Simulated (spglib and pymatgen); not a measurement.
Space group P6₃/mmc (No. 194); a = 5.7985 Å, b = 5.7985 Å, c = 14.2529 Å, α = 90.00°, β = 90.00°, γ = 120.00°

| atom | site | symmetry | x | y | z |
|---|---|---|---|---|---|
| Ba | 4f | 3m. | 0.3333 | 0.6667 | 0.0881 |
| Ba | 2b | -6m2 | 0.0000 | 0.0000 | 0.2500 |
| Ru | 4f | 3m. | 0.6667 | 0.3333 | 0.1606 |
| Ru | 2a | -3m. | 0.0000 | 0.0000 | 0.0000 |
| O | 12k | .m. | 0.3297 | 0.1648 | 0.0803 |
| O | 6h | mm2 | 0.5108 | 0.0216 | 0.2500 |

Primitive lattice vectors (Å):
```
 5.7985   0.0000   0.0000
-2.8993   5.0217   0.0000
 0.0000   0.0000  14.2529
```

**Question.** Give the reciprocal lattice vectors (with 2π) and the volume of the Brillouin zone.

**Answer.** rows in 1/Å:
```
1.0836  0.6256  0.0000
0.0000  1.2512  0.0000
0.0000  0.0000  0.4408
```

Zone volume 0.5977 Å⁻³.

**Question.** Reduce the Γ-centred 5×5×2 Monkhorst–Pack mesh by symmetry and time reversal: how many points are left?

**Answer.** 10 of 50.

The structure is the DFT-relaxed one (GGA, GGA+U or r2SCAN) of Materials Project entry mp-3598. By spglib and pymatgen, symprec 0.01 Å.
